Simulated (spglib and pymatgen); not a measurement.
# TaCoAs: one structure

```
CELL_PARAMETERS angstrom
      6.27659     0.00000     0.00000
      0.00000     3.69404     0.00000
      0.00000     0.00000     7.14648
ATOMIC_POSITIONS crystal
  Ta 0.52021 0.25000 0.83131
  Ta 0.47979 0.75000 0.16869
  Ta 0.97979 0.75000 0.33131
  Ta 0.02021 0.25000 0.66869
  Co 0.64744 0.25000 0.43230
  Co 0.35256 0.75000 0.56770
  Co 0.85256 0.75000 0.93230
  Co 0.14744 0.25000 0.06770
  As 0.78115 0.25000 0.12196
  As 0.21885 0.75000 0.87804
  As 0.71885 0.75000 0.62196
  As 0.28115 0.25000 0.37804
```

**Question.** Convert this structure to an XYZ file.

**Answer.** 
```xyz
12
Lattice="6.2766 0.0000 0.0000 0.0000 3.6940 0.0000 0.0000 0.0000 7.1465" Properties=species:S:1:pos:R:3 pbc="T T T"
Ta     3.2651     0.9235     5.9409
Ta     3.0114     2.7705     1.2055
Ta     6.1497     2.7705     2.3677
Ta     0.1268     0.9235     4.7788
Co     4.0637     0.9235     3.0894
Co     2.2129     2.7705     4.0571
Co     5.3512     2.7705     6.6627
Co     0.9254     0.9235     0.4838
As     4.9030     0.9235     0.8716
As     1.3736     2.7705     6.2749
As     4.5119     2.7705     4.4448
As     1.7647     0.9235     2.7017
```

The structure is the DFT-relaxed one (GGA, GGA+U or r2SCAN) of Materials Project entry mp-1208576. By spglib and pymatgen, symprec 0.01 Å.
